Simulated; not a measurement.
# A self-consistent single point of SbRh (P1, 8 atoms in the cell) with the unnamed code

Level of theory: PBEsol, default PAW files made with PBE (plane waves; the unnamed code).

The input file:

Input for the unnamed code:
```yaml
# SbRh
crystal:
  lattice:
    - [6.004360, 0.000000, 0.000000]
    - [0.000000, 3.883370, 0.000000]
    - [0.000000, 0.000000, 6.398000]
  atoms:
    - { symbol: Sb, position: [0.798711, 0.753297, 0.580650] }
    - { symbol: Sb, position: [0.188681, 0.276733, 0.411621] }
    - { symbol: Sb, position: [0.701538, 0.227371, 0.096153] }
    - { symbol: Sb, position: [0.310765, 0.747979, 0.888854] }
    - { symbol: Rh, position: [1.002013, 0.761595, 0.204679] }
    - { symbol: Rh, position: [0.006094, 0.237366, 0.804275] }
    - { symbol: Rh, position: [0.498781, 0.245329, 0.701013] }
    - { symbol: Rh, position: [0.493417, 0.750329, 0.312755] }
basis:
  ecutwfc: 420.0
kpoints:
  mp_grid: { grid: [4, 5, 3] }
hamiltonian:
  xc: pbesol
  pseudopotentials: { kind: paw }
scf:
  occupations: { method: cold, width: 0.272 }
output:
  forces: true
  eigenvalues: true
  stress: true
```

Output, abridged:

```
WARN dft: RAYON_NUM_THREADS=1 ignored (pool sized by the plan → 1); use --threads N
Pseudopotentials: kind: paw
Pseudopotential: Sb, paw, valence charge 15
Pseudopotential: Rh, paw, valence charge 17
Crystal: 8 atoms, lattice volume = 149.183 Å³
Basis set: ecut = 420 eV, 2909 PW (Γ), exchange–correlation on 90×54×90 points (8 copies of the dense FFT grid, shifted against one another)
Bands: 77, of which v1, the nominal top of the filled ones, is band 64 counted from 1 (63 counted from 0)
Symmetry: 1 space group operations
Space group: P1 (ITA 1), of the structure as read, at distance tolerance 5.3e-5 Å
k-points: 31 of 60 (time reversal used)
PAW frozen core: Sb, regenerated for the run's functional, and the local potential with it
PAW frozen core: Rh, regenerated for the run's functional, and the local potential with it
Initial density: superposition of atomic densities (neutral atoms: chi_scale 0, normalization atom), corrected by the library's trained network
Initial wavefunctions: pseudopotential atomic-orbital guess
Eigensolver: davidson
Functional: x = pbesol(κ = 0.804, μ = 0.12345679012345678), c = pbesol(β = 0.046)
SCF iter   1: F=—  HF=-50990.968345 eV  |F-HF|=—  |Δ(HF+E_count)|=         —  Δρ=7.34e-3  dr2=6.14e-2  ethr=1.77e-3  ⟨swp⟩=5.6  Hψ=8465  notcnv=0
all-band conjugate gradients solve this SCF's bands
preconditioner: auto → Kerker (q_TF=auto, 2.660 Å⁻¹)
SCF iter   2: F=—  HF=-50990.957500 eV  |F-HF|=—  |Δ(HF+E_count)|=   1.08e-2  S|Δr|=    0.00e0  Δρ=3.43e-3  dr2=1.43e-2  ethr=4.80e-5  ⟨swp⟩=2.7  Hψ=3555  notcnv=0
SCF iter   3: F=—  HF=-50990.954705 eV  |F-HF|=—  |Δ(HF+E_count)|=   2.80e-3  S|Δr|=    0.00e0  Δρ=5.95e-4  dr2=4.98e-4  ethr=1.12e-5  ⟨swp⟩=2.4  Hψ=3385  notcnv=0
SCF iter   4: F=—  HF=-50990.954657 eV  |F-HF|=—  |Δ(HF+E_count)|=   4.87e-5  S|Δr|=    0.00e0  Δρ=1.37e-4  dr2=6.33e-5  ethr=3.89e-7  ⟨swp⟩=2.3  Hψ=3440  notcnv=0
SCF iter   5: F=—  HF=-50990.954644 eV  |F-HF|=—  |Δ(HF+E_count)|=   1.29e-5  S|Δr|=    0.00e0  Δρ=4.98e-5  dr2=9.13e-6  ethr=4.94e-8  ⟨swp⟩=2.2  Hψ=2998  notcnv=0
SCF iter   6: F=—  HF=-50990.954642 eV  |F-HF|=—  |Δ(HF+E_count)|=   1.57e-6  S|Δr|=    0.00e0  Δρ=1.47e-5  dr2=7.63e-7  ethr=7.13e-9  ⟨swp⟩=2.1  Hψ=2928  notcnv=0
SCF iter   7: F=-50990.954642 eV  HF=-50990.954642 eV  |F-HF|=4.28e-8  |Δ(HF+E_count)|=   7.38e-8  S|Δr|=    0.00e0  Δρ=6.57e-6  dr2=7.38e-8  ethr=7.81e-11  ⟨swp⟩=9.9  Hψ=9983  notcnv=0
SCF 1 converged in 7 iterations: F = -50990.954642 eV  dr2 = 7.38e-8
SCF converged after 7 iterations
Stability not checked (fill_not_monotonic)
Free energy (F): -50990.954642 eV
Harris-Foulkes:  -50990.954642 eV  (|F-HF|=4.28e-8)
Internal energy: -50990.934722 eV  (E = F + TS)
E sigma→0 (E₀):  -50990.948002 eV
Entropy (-TS):   -0.019920 eV (-2.490 meV/atom)
Fermi energy:    16.885230 eV
--- Per-component energies (eV) ---
  E_band       = -994.895851
  E_kinetic    = 3144.681441
  E_local      = -13029.982014  (includes V_loc(G=0)·N_el)
  E_nonlocal   = 2901.767128
  E_hartree    = 5292.818957
  E_xc         = -1437.322941
  E_vxc        = -1505.330893  (∫ρ·V_xc dr)
  E_paw        = -32111.382480  (= ΣΔE_a)
  E_vpaw       = -3091.669960  (= ΣTr[D̂ρ^β])
  E_aug_tail   = 0.003376  (compensation charges beyond the density's cutoff)
  E_ewald      = -15753.950416
  E_core_change = 2.432227  (= ΣΔE_core)
  E_smearing   = -0.019920  (= −TS)
  E_closure    = -0.000000  (closes the sum)
  Σ components = -50990.954642   (vs F -50990.954642, Δ=0.00e0)
--- Forces (eV/Å), atoms counted from 1 ---
  atom   1  Sb     0.39880367    -0.18387594     0.95930985
  atom   2  Sb     0.63555267    -0.86705474     0.05939845
  atom   3  Sb    -0.29486976     0.79205479    -0.20634598
  atom   4  Sb    -0.91216128    -0.12103386     1.52409142
  atom   5  Rh     0.02471751     0.07290994    -0.93501266
  atom   6  Rh    -0.12235141     0.24788460    -0.04764694
  atom   7  Rh     0.54632637     0.19662574    -0.80798663
  atom   8  Rh    -0.27601083    -0.13751312    -0.54581665
  max |Σ_I F_I| component: 9.12e-6 eV/Å
--- Stress (GPa, compression-positive) ---
       -2.065826      -0.173089       0.549520
       -0.173089      -0.925699      -0.941515
        0.549520      -0.941515      -2.201739
  P = ⅓ Tr σ = -1.7311 GPa (-17.311 kbar)
  The stress holds the Pulay correction. Without it, at fixed plane waves, as pw.x and ABINIT print it: P = -1.8090 GPa
--- Band table (eV; the first three rows and the last of 31) ---
  k-point 0: bands = ["-61.6050", "-61.5473", "-61.4926", "-61.4817", "-29.6358", "-29.6036", "-29.5928", "-29.5608", "-29.5487", "-29.5129", "-29.4989", "-29.4676", "-29.4592", "-29.4357", "-29.4255", "-29.3713", "-12.6041", "-12.5880", "-12.5808", [...]
  k-point 1: bands = ["-61.6050", "-61.5473", "-61.4926", "-61.4817", "-29.6358", "-29.6030", "-29.5937", "-29.5601", "-29.5485", "-29.5137", "-29.4982", "-29.4678", "-29.4593", "-29.4357", "-29.4256", "-29.3713", "-12.6034", "-12.5865", "-12.5804", [...]
  k-point 2: bands = ["-61.6049", "-61.5472", "-61.4926", "-61.4816", "-29.6381", "-29.6035", "-29.5940", "-29.5595", "-29.5491", "-29.5122", "-29.5004", "-29.4685", "-29.4600", "-29.4370", "-29.4256", "-29.3720", "-12.6040", "-12.5864", "-12.5760", [...]
  k-point 30: bands = ["-61.6047", "-61.5469", "-61.4926", "-61.4817", "-29.6407", "-29.5906", "-29.5828", "-29.5587", "-29.5282", "-29.5263", "-29.5167", "-29.4743", "-29.4655", "-29.4394", "-29.4320", "-29.3766", "-12.5988", "-12.5846", [...]
```

The run converged in 7 iterations.

The starting cell comes from a database of computed structures (which also holds hypothetical and non-ambient phases and stackings), without a prior relaxation at this level. Its atoms were displaced at random from the sites of space group no. 62. Spin-orbit coupling is off. Spin polarisation is off. Forces in this geometry exceed 1 eV/Å. The unnamed code's pressure includes its estimate of the finite-basis (Pulay) stress.
